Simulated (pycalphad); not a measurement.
CALPHAD calculation (pycalphad, COST 507 light-alloy database (1999)), 1 atm. The data set is of 1999 and partly superseded. Kinetics are ignored, which matters at the lower temperatures.

Molar enthalpy of Zr-24.3Al (wt.%) in equilibrium (SER reference):

```csv
T (K),H (kJ/mol),phases
2350,50.64,liquid
2270,47.71,liquid
2190,44.77,liquid
2110,41.83,liquid
2030,38.91,liquid
1950,36.01,liquid
1870,33.13,liquid
1830,31.70,liquid
1790,22.39,liquid + AL3ZR2
1750,2.11,AL4ZR5 + AL3ZR2
1710,0.70,AL4ZR5 + AL3ZR2
1630,-2.11,AL4ZR5 + AL3ZR2
1550,-4.89,AL4ZR5 + AL3ZR2
1470,-8.74,ALZR + AL3ZR2
1390,-11.47,ALZR + AL3ZR2
1310,-14.18,ALZR + AL3ZR2
1230,-16.85,ALZR + AL3ZR2
1150,-19.51,ALZR + AL3ZR2
1070,-22.15,ALZR + AL3ZR2
990,-24.77,ALZR + AL3ZR2
910,-27.41,ALZR + AL3ZR2
830,-29.97,ALZR + AL3ZR2
750,-32.44,ALZR + AL3ZR2
670,-34.82,ALZR + AL3ZR2
590,-37.14,ALZR + AL3ZR2
510,-39.39,ALZR + AL3ZR2
```

Cooling from 1830 K to 1750 K, across the freezing range, releases 29.6 kJ/mol, or 512 J/g. The slope is 36 J/(mol K) in the liquid and 35 J/(mol K) just below the solidus, where it includes any heat of precipitation. Liquidus 1828 K, solidus 1765 K. Changes were sought between steps of 40 K, so a narrower field can be missed.

Database names, with the compositions (at.%) that they take in these runs: AL3ZR2: Al 60 Zr 40; AL4ZR5: Zr 56 Al 44; ALZR: Zr 50 Al 50.
